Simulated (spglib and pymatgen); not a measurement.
An unreduced description of a crystal follows.

```yaml
crystal:
  lattice:
    - [0.00000, 6.09883, 0.00000]
    - [9.14825, -3.04942, -4.50041]
    - [3.04942, 3.04942, -4.50041]
  atoms:
    - { symbol: F, position: [0.61461, 0.92088, 0.82854] }
    - { symbol: F, position: [0.58537, 0.90626, 0.33546] }
    - { symbol: F, position: [0.54073, 0.38394, 0.36548] }
    - { symbol: F, position: [0.07767, 0.38394, 0.36548] }
    - { symbol: F, position: [0.07767, 0.92088, 0.82854] }
    - { symbol: F, position: [0.56997, 0.39856, 0.85856] }
    - { symbol: Na, position: [0.07767, 0.65241, 0.09701] }
    - { symbol: Pd, position: [0.07767, 0.15241, 0.59701] }
    - { symbol: Rb, position: [0.07767, 0.90241, 0.34701] }
    - { symbol: Rb, position: [0.07767, 0.40241, 0.84701] }
```

Reduce this cell to its standard setting and name the space group.

Tetragonal, point group 4/mmm, Pearson symbol tI20; the primitive cell holds 10 atoms. Sites, in one of the equivalent choices of origin:

Space group I4/mmm (No. 139); a = 6.0988 Å, b = 6.0988 Å, c = 9.0008 Å, α = 90.00°, β = 90.00°, γ = 90.00°

```csv
atom,site,symmetry,x,y,z
Rb,4d,-4m2,0.0000,0.5000,0.2500
Na,2b,4/mmm,0.0000,0.0000,0.5000
Pd,2a,4/mmm,0.0000,0.0000,0.0000
F,8h,m.2m,0.2315,0.2315,0.0000
F,4e,4mm,0.0000,0.0000,0.2461
```

Structure: Materials Project mp-1205865, relaxed with DFT. Worked out with spglib and pymatgen to 0.01 Å.
